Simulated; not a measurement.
**Uncharged defects in W (bcc)**

Each row is a formation energy against the perfect crystal and the reservoirs in brackets; V_X is an empty X site, X_Y an X atom on a Y site, X_i an atom off the sites. Values in eV.

Plane-wave PAW calculations with the program, its default PAW set, cutoff 420 eV, 500 eV for r2SCAN. The structures are at rest with PBE, within the held lattices; other levels are single points on them. Neutral cells; Fermi-Dirac smearing of at most 0.10 eV in the solids, energies taken to zero width. The lattices are those relaxed with PBE, so at other levels the solids can be strained, which adds to the spread. Larger cells are relaxed from a start prepared with the learned potential CHGNet, on a coarser mesh till forces fall under 0.03 eV/Å, which some starts already meet. A dispersion term (D3(BJ), or D4 for r2SCAN) was computed beside these levels and is taken off wherever the name lacks it. The PAW files were made for PBE and serve at the other functionals too. Space groups of crystals are read within 0.01 Å. Static lattices, no vibrational contributions. No structure search was made; lower ones may exist. The runs are scalar-relativistic, without spin-orbit coupling. No Hubbard U is applied. No correction for cell size. Mesh and cell size may move defect energies by 0.1 eV or more. For some rows a cell is symmetric and got no random move, so less symmetric positions weren't tried.

```
system                                   PBE  r2SCAN
--------------------------------------  ----  ------
Zr_W (64 sites; Zr (hcp))               0.05       ?
O_i (64 sites; O_i amid 4 W; O2 (gas))  0.84    0.55
N_i (54 sites; N_i amid 6 W; N2 (gas))  1.56    1.32
Sn_W (64 sites; Sn (white tin))         1.74    1.52
Cu_W (64 sites; Cu (fcc))               1.41    1.61
Zn_W (64 sites; Zn (hcp))               1.08       ?
```

Question: What belongs in the gaps?

Answer: 
- Zr_W (64 sites; Zr (hcp)), r2SCAN: 0.05
- Zn_W (64 sites; Zn (hcp)), r2SCAN: 1.13
